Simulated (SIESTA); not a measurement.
A self-consistent single point of Cd (P-1, 2 atoms in the cell) with SIESTA.

Level of theory: GGA PBE, numerical atomic orbitals DZP, PseudoDojo PBE standard norm-conserving potentials (rewritten from UPF to PSML) run with SIESTA.

The change in words: atoms moved at random. Reference geometry:
```xyz
2
Lattice="1.5019 -2.6014 0.0000 1.5019 2.6014 0.0000 0.0000 0.0000 5.6650" Properties=species:S:1:pos:R:3 pbc="T T T"
Cd     1.5019     0.8671     1.4162
Cd     1.5019    -0.8671     4.2487
```

Reference input (self-consistent single point, DFT, GGA PBE, numerical atomic orbitals DZP, PseudoDojo PBE standard norm-conserving potentials (rewritten from UPF to PSML)): XC.functional = GGA; XC.authors = PBE; potentials = PseudoDojo PBE standard; PAO.BasisSize = DZP; PAO.EnergyShift = 0.01 Ry; MeshCutoff = 350 Ry; kgrid.MonkhorstPack = 13 13 6; OccupationFunction = MP; OccupationMPOrder = 0; ElectronicTemperature = 0.1 eV; MaxSCFIterations = 150; SCF.Mixer.Method = Broyden. This run's input differs from it in these lines:

```diff
@@ -17,4 +17,4 @@
 %block AtomicCoordinatesAndAtomicSpecies
-     1.501920000    0.867134017    1.416240000  1
-     1.501920000   -0.867134017    4.248720000  1
+     1.520757081    0.839259110    1.473643040  1
+     1.483082919   -0.839259110    4.191316960  1
 %endblock AtomicCoordinatesAndAtomicSpecies
```

Log, with long lists cut:

```
        iscf     Eharris(eV)        E_KS(eV)     FreeEng(eV)     dDmax    Ef(eV) dHmax(eV)
   scf:    1    -9525.864559    -9535.554163    -9535.556100  0.507161 -0.965719  9.440996
   scf:    2    -9540.126847    -9538.046560    -9538.048853  0.210275 -1.248357  5.165707
   scf:    3    -9539.577081    -9539.054808    -9539.057042  0.238164 -1.555010  0.278478
   scf:    4    -9539.056883    -9539.057374    -9539.059656  0.020678 -1.603054  0.114685
   scf:    5    -9539.047998    -9539.054672    -9539.056984  0.018730 -1.614065  0.324145
   scf:    6    -9539.060639    -9539.058344    -9539.060634  0.015067 -1.660344  0.045945
   scf:    7    -9539.058463    -9539.058424    -9539.060713  0.002209 -1.663238  0.000303
   scf:    8    -9539.058424    -9539.058424    -9539.060713  0.000027 -1.663274  0.000475
SCF Convergence by DM+H criterion
max |DM_out - DM_in|         :     0.0000270749
max |H_out - H_in|      (eV) :     0.0004745362
SCF cycle converged after 8 iterations

Using DM_out to compute the final energy and forces

siesta: E_KS(eV) =            -9539.0584

siesta: E_KS - E_eggbox =     -9539.0584

siesta: Atomic forces (eV/Ang):
     1   -0.017519    0.027703   -0.096360
     2    0.017519   -0.027703    0.096360
   Tot   -0.000000    0.000000    0.000000
   Max    0.096360
   Res    0.058764    sqrt( Sum f_i^2 / 3N )
   Max    0.096360    constrained

Stress tensor Voigt[x,y,z,yz,xz,xy] (kbar):       51.57       52.47       82.16        1.61       -1.16        0.50
(Free)E + p*V (eV/cell)    -9540.7756
Target enthalpy (eV/cell)    -9539.0607

siesta: Program's energy decomposition (eV):
siesta: FreeEng =     -9539.060713

   [... lines left out ...]
siesta:     0.032187    0.000309   -0.000725
siesta:     0.000309    0.032749    0.001007
siesta:    -0.000725    0.001007    0.051282

siesta: Cell volume =         44.267104 Ang**3

siesta: Pressure (static):
siesta:                Solid            Molecule  Units
siesta:          -0.00042192         -0.00044716  Ry/Bohr**3
siesta:          -0.03873924         -0.04105634  eV/Ang**3
siesta:         -62.06710142        -65.77950233  kBar
```

The run converged in 8 iterations. Against the reference run the free energy goes up by 3.1 meV/atom, the pressure goes from -6.95 to -6.21 GPa and the largest force goes from 0.000 to 0.102 eV/Å.

The starting cell has typed, rounded lattice constants, without a prior relaxation at this level. Its lattice was rescaled by a random factor within 2.5 % of one. For this run, on top of that: atoms moved at random. Values carry the incompleteness of an atom-centred basis. With a pressure of about -6 GPa the cell is away from its equilibrium volume at this level.
